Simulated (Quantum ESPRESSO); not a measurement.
**An isovalent swap in BaO: field gradients**

Host, cell and atoms relaxed with PBE and no dispersion term (field gradients by PBE PAW (JTH datasets; density from pw.x of a modified build of Quantum ESPRESSO, gradients reconstructed from it by a script), 22.5 Ha, k-mesh 7×7×4 through Γ):

```tsv
site	site symmetry	Vzz (10²¹ V/m²)	η_Q	∣C_Q∣ (MHz)
Ba (atoms 1, 2)	-6m2	-11.17	0.00	66.2 (¹³⁷Ba)
O (atoms 3, 4)	-3m	under 0.2	–	under 0.12 (¹⁷O)
```

Its cell: a = 3.8400 Å, b = 3.8400 Å, c = 6.6770 Å, α = 90.00°, β = 90.00°, γ = 120.00°.

Changed cell (atom 1 is the new one; 22.5 Ha, k-mesh 7×7×4 through Γ):

```
CELL_PARAMETERS angstrom
      3.70528     0.00000     0.00000
     -1.85264     3.20886     0.00000
      0.00000     0.00000     6.47183
ATOMIC_POSITIONS crystal
  Sr 0.33333 0.66667 0.25000
  Ba 0.66667 0.33333 0.75000
  O  0.00000 0.00000 0.48726
  O  0.00000 0.00000 0.01274
```
The cell was made here from a computed Materials Project entry: one of 2 Ba replaced by Sr, cell and atoms relaxed (PBE without dispersion, pw.x of Quantum ESPRESSO, symmetry kept). The parent is BaO in P6₃/mmc; whether this form has been observed was not checked. The swapped cell is a model, not a known phase. Stability against distortions was not tested.

Quadrupole moments taken as inputs (sizes, barn, from the tables of PySCF and pymatgen): ¹³⁷Ba 0.245, ¹⁷O 0.0256, ⁸⁷Sr 0.305.

Convention: |Vzz| is the largest principal value, η_Q = (Vxx − Vyy)/Vzz, |C_Q| = |eQVzz/h|. Cores are frozen. Against all-electron runs on small test molecules, this scheme's |Vzz| missed by −2 to +6 % on O. Sr, Ba had no test against all-electron runs. Spin–orbit coupling is left out, a limit on Ba.

Question: What do the sites of the changed cell show?

Answer: 
```tsv
site	distance to atom 1 (Å)	Vzz (10²¹ V/m²)	η_Q	∣C_Q∣ (MHz)
Sr (atom 1)	–	-3.07	0.00	22.6
Ba (atom 2)	3.88	-17.27	0.00	102
O (atoms 3, 4)	2.63	-0.48	0.00	0.30
```
The swap repeats in every cell, so this is an ordered compound and not a dilute impurity.
